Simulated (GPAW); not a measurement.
# 1T-TiSTe monolayer in an electric field, part 2 of 2

Aim: the dipole that a field along the normal induces in 1T-TiSTe monolayer.

GPAW 26.7.0; GPAW, PAW setups; layer in a repeated cell with vacuum, relaxation of atoms and in-plane cell (the session's first sound run).

So far, upper work function (eV): step 3 (the slab's potential) 5.11.

## (5) In a field

Level of this step: GPAW, PAW setups; slab in vacuum (GPAW).

Input file run.py:

```python
import json
import numpy as np
from ase import Atoms
from gpaw import GPAW, PW
from gpaw.external import ConstantElectricField

slab = Atoms(
    ['Te', 'Ti', 'S'],
    positions=[
        [1.79427, 1.03593, 7.00000],
        [-0.00000, -0.00000, 8.89797],
        [-0.00000, 2.07184, 10.11790]],
    cell=[[3.58854, 0.0, 0.0], [-1.79427, 3.10777, 0.0], [0.0, 0.0, 17.1179]],
    pbc=[True, True, False])

slab.calc = GPAW(mode=PW(400), xc='PBE', kpts={'size': (9, 9, 1), 'gamma': True},
                 occupations={'name': 'fermi-dirac', 'width': 0.05}, nbands='160%',
                 convergence={'density': 1e-05}, maxiter=200,
                 poissonsolver={'dipolelayer': 'xy'},
                 external=ConstantElectricField(-0.1, [0, 0, 1]),
                 symmetry={'tolerance': 1e-3}, txt='slab.txt')
result = {}
energy = slab.get_potential_energy()
fermi = slab.calc.get_fermi_level()
v = slab.calc.get_electrostatic_potential().mean((0, 1)) - fermi
n = slab.calc.get_pseudo_density().mean((0, 1))
L = slab.cell[2, 2]
z = np.arange(len(v)) * L / len(v)
low, high = slab.positions[:, 2].min(), slab.positions[:, 2].max()
below, above = np.interp([low - 4.8, high + 4.8], z, v)
slopes = [np.interp(x, z, np.gradient(v, z)) for x in (low - 4.8, high + 4.8)]
eps = np.array([[slab.calc.get_eigenvalues(k, s) for k in range(len(slab.calc.get_ibz_k_points()))]
                for s in range(slab.calc.get_number_of_spins())]) - fermi
top, bottom = eps[eps < 0].max(), eps[eps > 0].min()
dipole = slab.get_dipole_moment()[2]
print(f'energy {energy:.4f} eV, Fermi level {fermi:.4f} eV, dipole {dipole:.5f} e A')
print(f'potential 4.8 A off the faces, from the Fermi level: lower {below:.4f} eV, upper {above:.4f} eV')
print(f'slope of the potential there: lower {slopes[0]:.5f}, upper {slopes[1]:.5f} eV/A')
print(f'nearest levels on the mesh: {top:.4f} and {bottom:.4f} eV')
print('magnetic moment', round(slab.get_magnetic_moment(), 3))
result.update(energy=energy, fermi=fermi, dipole=dipole, below=below, above=above, slopes=slopes, edges=[top, bottom],
              z=z.tolist(), v=v.tolist(), n=n.tolist(), positions=slab.positions.tolist(),
              forces=slab.get_forces(apply_constraint=False).tolist(), moments=slab.get_magnetic_moments().tolist())
json.dump(result, open('result.json', 'w'))
```

On the command line:

```console
$ OMP_NUM_THREADS=1 OPENBLAS_NUM_THREADS=1 python run.py
```

The program printed:

```text
energy -16.9718 eV, Fermi level -0.7338 eV, dipole -0.05835 e A
potential 4.8 A off the faces, from the Fermi level: lower 4.4145 eV, upper 5.3615 eV
slope of the potential there: lower -0.00017, upper -0.00001 eV/A
nearest levels on the mesh: -0.1038 and 0.0379 eV
magnetic moment 0.0
```

Run time: 47 s. Hardware: 1 thread of Intel Xeon Platinum 8375C at 2.90GHz (Ice Lake), shared host; peak memory 0.26 GiB.

Numbers from this step:

```
dipole along the normal                                         : -0.05835 e·Å
levels nearest the Fermi level on the mesh                      : -0.1038, 0.03794 eV from the Fermi level
potential below the slab, the applied field's own ramp left out : 4.415 eV from the Fermi level
potential above the slab, the applied field's own ramp left out : 5.361 eV from the Fermi level
```

Electrostatic potential energy of an electron (without an applied field's), less the Fermi level, planar mean against z:

```
z (Å)  electrostatic potential energy of an electron (without an applied field's), less the Fermi level, planar mean (eV)
  0.0                                                                                                                4.89
  0.5                                                                                                                4.41
  1.0                                                                                                                4.41
  1.5                                                                                                                4.41
  2.0                                                                                                                4.41
  2.5                                                                                                                4.41
  3.0                                                                                                                4.41
  3.5                                                                                                                4.41
  4.0                                                                                                                4.40
  4.5                                                                                                                4.36
  5.0                                                                                                                4.19
  5.5                                                                                                                3.48
  6.0                                                                                                               0.634
  6.5                                                                                                               -8.93
  7.0                                                                                                               -20.0
  7.5                                                                                                               -9.61
  8.0                                                                                                               -2.85
  8.5                                                                                                               -7.91
  9.0                                                                                                               -12.9
  9.5                                                                                                               -7.83
 10.0                                                                                                               -14.2
 10.5                                                                                                               -5.75
 11.0                                                                                                                2.75
 11.5                                                                                                                4.82
 12.0                                                                                                                5.25
 12.5                                                                                                                5.34
 13.0                                                                                                                5.36
 13.5                                                                                                                5.36
 14.0                                                                                                                5.36
 14.5                                                                                                                5.36
 15.0                                                                                                                5.36
 15.5                                                                                                                5.36
 16.0                                                                                                                5.36
 16.5                                                                                                                5.36
 17.0                                                                                                                5.05
```

The dipole is now -0.0584 e Å, against -0.025 in the run without a field.

## (6) Field on

Edit run.py of step 5 so:

```diff
@@ -19,3 +19,3 @@
                  poissonsolver={'dipolelayer': 'xy'},
-                 external=ConstantElectricField(-0.1, [0, 0, 1]),
+                 external=ConstantElectricField(-0.05, [0, 0, 1]),
                  symmetry={'tolerance': 1e-3}, txt='slab.txt')
```

The program printed:

```text
energy -16.9693 eV, Fermi level -0.7385 eV, dipole -0.04177 e A
potential 4.8 A off the faces, from the Fermi level: lower 4.5568 eV, upper 5.2347 eV
slope of the potential there: lower -0.00019, upper -0.00002 eV/A
nearest levels on the mesh: -0.1056 and 0.0387 eV
magnetic moment 0.0
```

It took 46 s on 1 thread; peak memory 0.26 GiB.

## (7) Field on

Edit run.py of step 6 so:

```diff
@@ -19,3 +19,3 @@
                  poissonsolver={'dipolelayer': 'xy'},
-                 external=ConstantElectricField(-0.05, [0, 0, 1]),
+                 external=ConstantElectricField(0.05, [0, 0, 1]),
                  symmetry={'tolerance': 1e-3}, txt='slab.txt')
```

The program printed:

```text
energy -16.9668 eV, Fermi level -0.7485 eV, dipole -0.00860 e A
potential 4.8 A off the faces, from the Fermi level: lower 4.8424 eV, upper 4.9820 eV
slope of the potential there: lower -0.00024, upper -0.00003 eV/A
nearest levels on the mesh: -0.1092 and 0.0401 eV
magnetic moment 0.0
```

Elapsed: 49 s, on 1 thread; peak memory 0.26 GiB.

## (8) Field on

Edit run.py of step 7 so:

```diff
@@ -19,3 +19,3 @@
                  poissonsolver={'dipolelayer': 'xy'},
-                 external=ConstantElectricField(0.05, [0, 0, 1]),
+                 external=ConstantElectricField(0.1, [0, 0, 1]),
                  symmetry={'tolerance': 1e-3}, txt='slab.txt')
```

The program printed:

```text
energy -16.9669 eV, Fermi level -0.7538 eV, dipole 0.00801 e A
potential 4.8 A off the faces, from the Fermi level: lower 4.9858 eV, upper 4.8560 eV
slope of the potential there: lower -0.00027, upper -0.00003 eV/A
nearest levels on the mesh: -0.1110 and 0.0408 eV
magnetic moment 0.0
```

It took 50 s on 1 thread; peak memory 0.26 GiB.

The dipole is now 0.00801 e Å, against -0.025 in the run without a field.

## (9) Field on

Edit run.py of step 8 so:

```diff
@@ -19,3 +19,3 @@
                  poissonsolver={'dipolelayer': 'xy'},
-                 external=ConstantElectricField(0.1, [0, 0, 1]),
+                 external=ConstantElectricField(0.2, [0, 0, 1]),
                  symmetry={'tolerance': 1e-3}, txt='slab.txt')
```

The program printed:

```text
energy -16.9694 eV, Fermi level -0.7650 eV, dipole 0.04125 e A
potential 4.8 A off the faces, from the Fermi level: lower 5.2738 eV, upper 4.6047 eV
slope of the potential there: lower -0.00033, upper -0.00004 eV/A
nearest levels on the mesh: -0.1146 and 0.0422 eV
magnetic moment 0.0
```

It took 52 s on 1 thread; peak memory 0.26 GiB.

Table of electrostatic potential energy of an electron (without an applied field's), less the Fermi level, planar mean by z:

```
z (Å)  electrostatic potential energy of an electron (without an applied field's), less the Fermi level, planar mean (eV)
  0.0                                                                                                                4.94
  0.5                                                                                                                5.27
  1.0                                                                                                                5.27
  1.5                                                                                                                5.27
  2.0                                                                                                                5.27
  2.5                                                                                                                5.27
  3.0                                                                                                                5.27
  3.5                                                                                                                5.27
  4.0                                                                                                                5.26
  4.5                                                                                                                5.21
  5.0                                                                                                                5.02
  5.5                                                                                                                4.26
  6.0                                                                                                                1.34
  6.5                                                                                                               -8.35
  7.0                                                                                                               -19.5
  7.5                                                                                                               -9.30
  8.0                                                                                                               -2.70
  8.5                                                                                                               -7.91
  9.0                                                                                                               -13.0
  9.5                                                                                                               -8.11
 10.0                                                                                                               -14.7
 10.5                                                                                                               -6.31
 11.0                                                                                                                2.09
 11.5                                                                                                                4.10
 12.0                                                                                                                4.51
 12.5                                                                                                                4.59
 13.0                                                                                                                4.60
 13.5                                                                                                                4.60
 14.0                                                                                                                4.60
 14.5                                                                                                                4.60
 15.0                                                                                                                4.60
 15.5                                                                                                                4.60
 16.0                                                                                                                4.60
 16.5                                                                                                                4.60
 17.0                                                                                                                4.82
```

The dipole is now 0.0412 e Å, against -0.025 in the run without a field.

## (10) In a field

Edit run.py of step 9 so:

```diff
@@ -19,3 +19,3 @@
                  poissonsolver={'dipolelayer': 'xy'},
-                 external=ConstantElectricField(0.2, [0, 0, 1]),
+                 external=ConstantElectricField(0.3, [0, 0, 1]),
                  symmetry={'tolerance': 1e-3}, txt='slab.txt')
```

The program printed:

```text
energy -16.9752 eV, Fermi level -0.7769 eV, dipole 0.07454 e A
potential 4.8 A off the faces, from the Fermi level: lower 5.5635 eV, upper 4.3543 eV
slope of the potential there: lower -0.00041, upper -0.00004 eV/A
nearest levels on the mesh: -0.1183 and 0.0436 eV
magnetic moment 0.0
```

Run time: 49 s. Hardware: 1 thread; peak memory 0.26 GiB.

The electrostatic potential energy of an electron (without an applied field's), less the Fermi level, planar mean by z:

z (Å), electrostatic potential energy of an electron (without an applied field's), less the Fermi level, planar mean (eV) and a bar from the least value:
```
      0.0        5.0 #############################
      0.5        5.6 ##############################
      1.0        5.6 ##############################
      1.5        5.6 ##############################
      2.0        5.6 ##############################
      2.5        5.6 ##############################
      3.0        5.6 ##############################
      3.5        5.6 ##############################
      4.0        5.5 ##############################
      4.5        5.5 ##############################
      5.0        5.3 ##############################
      5.5        4.5 #############################
      6.0        1.6 #########################
      6.5       -8.2 #############
      7.0      -19.4 
      7.5       -9.2 ############
      8.0       -2.6 ####################
      8.5       -7.9 ##############
      9.0      -13.1 ########
      9.5       -8.2 #############
     10.0      -14.8 #####
     10.5       -6.5 ###############
     11.0        1.9 ##########################
     11.5        3.9 ############################
     12.0        4.3 ############################
     12.5        4.3 #############################
     13.0        4.4 #############################
     13.5        4.4 #############################
     14.0        4.4 #############################
     14.5        4.4 #############################
     15.0        4.4 #############################
     15.5        4.4 #############################
     16.0        4.4 #############################
     16.5        4.4 #############################
     17.0        4.8 #############################
```

The dipole is now 0.0745 e Å, against -0.025 in the run without a field.

## (11) The series

The members are put on one axis.

This step: induced dipole against applied field (GPAW 26.7.0).

Dipole along the normal against field:

```
field (V/Å)  dipole along the normal (e·Å)
     -0.200                        -0.0915
     -0.100                        -0.0584
     -0.050                        -0.0418
      0.000                        -0.0254
      0.050                       -0.00860
      0.100                        0.00801
      0.200                         0.0412
      0.300                         0.0745
```

## (12) Results

| Quantity | Value |
| --- | --- |
| work function, upper and lower face | 5.108 and 4.699 eV |
| dipole along the normal | -0.0254 e Å |
| induced dipole per field | 0.332 e Å per V/Å |
| out-of-plane polarisability per area, α/(ε0 A) | 5.39 Å |

What this shows: The field induces 0.332 e Å per V/Å, a polarisable thickness α/(ε0 A) of 5.39 Å beside 3.12 Å between the outermost nuclei. A perfect conductor would give the distance between its two image planes; a dielectric of thickness t gives t(1 - 1/ε). The two faces differ by 0.41 eV, the step that the slab's dipole makes (e p/(ε0 A) gives 0.41 eV), so the dipole layer is needed. The induced dipole is linear in the field over this range. The relaxation of atoms and cell ran in a fully periodic cell without the dipole layer, so the atoms of this polar layer felt a small spurious field. The runs had no spin polarisation, so a magnetic state, which thin layers of d-metal atoms can have, wasn't tested. The layer's cell and atoms come from the relaxation; spin-orbit coupling and temperature are left out.

[Logs are printed without paths, hosts, clocks, repeated set-up lines and the standing remarks that a program may print on its own settings, such as how far it seeks lower states.]

[Hosts, paths, dates, database ids (printed as entryN), source tags and the programs' standing remarks are cut or masked in the printed files.]
